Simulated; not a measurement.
Unnamed-code run on CdSe (F-43m, 2 atoms in the cell): self-consistent single point.

Method: PBE0, default PAW files with large cores made with PBE (plane waves; the unnamed code).

```xyz
2
Lattice="0.0000 3.0129 3.0129 3.0129 0.0000 3.0129 3.0129 3.0129 0.0000" Properties=species:S:1:pos:R:3 pbc="T T T"
Cd     0.0000     0.0000     0.0000
Se     4.5193     4.5193     4.5193
```

Reference input (self-consistent single point, DFT, PBE0, plane waves, default PAW files made with PBE): basis.ecutwfc = 420 eV; kpoints.mp_grid.grid = 5 5 5; hamiltonian.xc = pbe0; hamiltonian.pseudopotentials = {kind: paw} (the program's default PAW files); scf.occupations.method = fixed. This run's input differs from it in these lines:

Input for the unnamed code:
```diff
@@ -9,4 +9,2 @@
     - { symbol: Se, position_ang: [4.51928400, 4.51928400, 4.51928400] }
-basis:
-  ecutwfc: 420.0 eV
 kpoints:
@@ -15,3 +13,3 @@
   xc: pbe0
-  pseudopotentials: { kind: paw }
+  pseudopotentials: { kind: paw, core: large }
 scf:
```

Output (repeated stretches shortened):

```
   [... inner SCF lines left out ...]
SCF 1 stopped early in 5 iterations: F = -10833.843905 eV  dr2 = 1.19e-5
Functional: x = 0.75 pbe(κ = 0.804, μ = 0.2195149727645171) + 0.25 exact, c = pbe(β = 0.06672455060314922)
Exchange kernel: α = 0.2500, full range, Wigner–Seitz truncation, v(0) = 12488.0767 eV·Å³, q-mesh 5×5×5, nearest image of the exchange supercell L = 21.30 Å, …
SCF 2 stopped early in 6 iterations: F = -10838.496795 eV  dr2 = 2.67e-6
hybrid outer 1: dexx = +1.220e-2 eV, tail = 3.36e-5 eV
Exchange kernel: α = 0.2500, full range, Wigner–Seitz truncation, v(0) = 12488.0767 eV·Å³, q-mesh 5×5×5, nearest image of the exchange supercell L = 21.30 Å, …
SCF 3 converged in 4 iterations: F = -10838.496977 eV  dr2 = 2.53e-9
hybrid outer 2: dexx = +5.981e-7 eV, tail = 3.43e-8 eV, Δε = 2.44e-3 eV (about 8.78e-5 eV left of the loop's levels)
hybrid SCF converged: 2 outer / 10 inner (+5 warm-up), last move |dexx| = 5.98e-7 eV, tail = 3.43e-8 eV
Stability not checked (fock_operator)
Free energy (F): -10838.496977 eV
Frozen-core exchange: fock
Internal energy: -10838.496977 eV  (E = F + TS)
E sigma→0 (E₀):  -10838.496977 eV
Fermi energy:    5.944995 eV
--- Forces (eV/Å), atoms counted from 1 ---
  atom   1  Cd    -0.00000000     0.00000000    -0.00000000
  atom   2  Se     0.00000000    -0.00000000    -0.00000000
--- Stress (GPa, compression-positive) ---
        3.306686      -0.000000      -0.000000
        0.000000       3.306686       0.000000
       -0.000000       0.000000       3.306686
  P = ⅓ Tr σ = 3.3067 GPa (33.067 kbar)
  The stress holds the Pulay correction. Without it, at fixed plane waves, as pw.x and ABINIT print it: P = 3.1784 GPa
```

The run converged, with 15 iterations in all over 3 SCF loops. Against the reference run the pressure hardly changes (3.27 to 3.31 GPa) and the gap on the mesh goes from 2.244 to 2.254 eV. The full log also holds: “WARN basis.ecutwfc = 420 eV, the default”.

The starting cell comes from a database of computed structures (which also holds hypothetical and non-ambient phases and stackings), without a prior relaxation at this level. Its lattice was rescaled by a random factor within 2.5 % of one. With a pressure of about 3 GPa the cell is away from its equilibrium volume at this level. The unnamed code's pressure includes its estimate of the finite-basis (Pulay) stress.

Cost on one core of a shared machine: roughly 40 s.
